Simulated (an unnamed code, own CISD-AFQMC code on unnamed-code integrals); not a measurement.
H2Ge, SMILES `[GeH2]` (excited triplet) (charge 0, multiplicity 3). This triplet is an excited state, 0.98 eV above the relaxed singlet at the level composite: frozen-core CCSD(T) with HF/cc-pV5Z and the correlation energy extrapolated as X^-3 from cc-pVQZ and cc-pV5Z, plus phaseless AFQMC minus CCSD(T) in cc-pVTZ // PBE0-D3(BJ)/def2-TZVP (unnamed code).

Cartesian coordinates (Å):
```xyz
3

Ge    -0.0005     0.5133     0.0000
H     -1.3341    -0.2580     0.0000
H      1.3346    -0.2553     0.0000
```
Charge 0, spin multiplicity 3.

Frozen-core correlation energies in cc-pVTZ at a geometry from PBE0-D3(BJ)/def2-TZVP, on an HF energy of -2076.50162 Ha (<S^2> = 2.01). Wave-function levels are from the unnamed code, the walk from an own CISD-AFQMC code on the unnamed code integrals (time step 0.005/Ha, trial state from CCSD amplitudes, largest double 0.04).

```json
[
 {"level": "MP2", "correlation energy (mHa)": "-162.3"},
 {"level": "CCSD", "correlation energy (mHa)": "-180.5"},
 {"level": "CCSD(T)", "correlation energy (mHa)": "-187.5"}
]
```

What correlation energy does phaseless AFQMC give, and where does it lie among these levels?

-187.7 ± 0.1 mHa (one standard error). AFQMC minus each level: MP2 -25.3 mHa, CCSD -7.1 mHa, CCSD(T) -0.1 mHa.
